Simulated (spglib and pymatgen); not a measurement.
A powder of Ba8P5Br is tetragonal.

Simulated powder pattern, Ag Kα, λ = 0.560885 Å (kinematic, ideal powder, no thermal factors, no anomalous dispersion; the 18 strongest lines at most, above 1 %, up to 2θ = 30°):

| 2θ (°) | I/Imax (%) |
|---|---|
| 7.95 | 65 |
| 7.98 | 29 |
| 9.20 | 59 |
| 10.26 | 89 |
| 10.26 | 99 |
| 10.32 | 100 |
| 12.15 | 79 |
| 12.17 | 76 |
| 12.20 | 44 |
| 15.94 | 43 |
| 16.00 | 31 |
| 16.58 | 61 |
| 16.62 | 36 |
| 16.65 | 36 |
| 20.07 | 23 |
| 20.10 | 20 |
| 21.20 | 21 |
| 22.64 | 27 |

**Question.** Index the lines and give the lattice centring and cell parameters.

**Answer.** Centring I, a = b = 9.9220 Å, c = 9.8498 Å, α = β = γ = 90.00°. Lines: 7.95° (211)+(121), 7.98° (112), 9.20° (202), 10.26° (310)+(130), 10.26° (301), 10.32° (103), 12.15° (231)+(321), 12.17° (312)+(132), 12.20° (123)+(213), 15.94° (242)+(422), 16.00° (224), 16.58° (431)+(341), 16.62° (413)+(143), 16.65° (134)+(314), 20.07° (161)+(611), 20.10° (523)+(253), 21.20° (415)+(145), 22.64° (444). The structure behind the pattern has space group I-4 (No. 82); the lines alone need not fix it.

Structure: Materials Project mp-34034, relaxed with DFT. By spglib and pymatgen, symprec 0.01 Å.
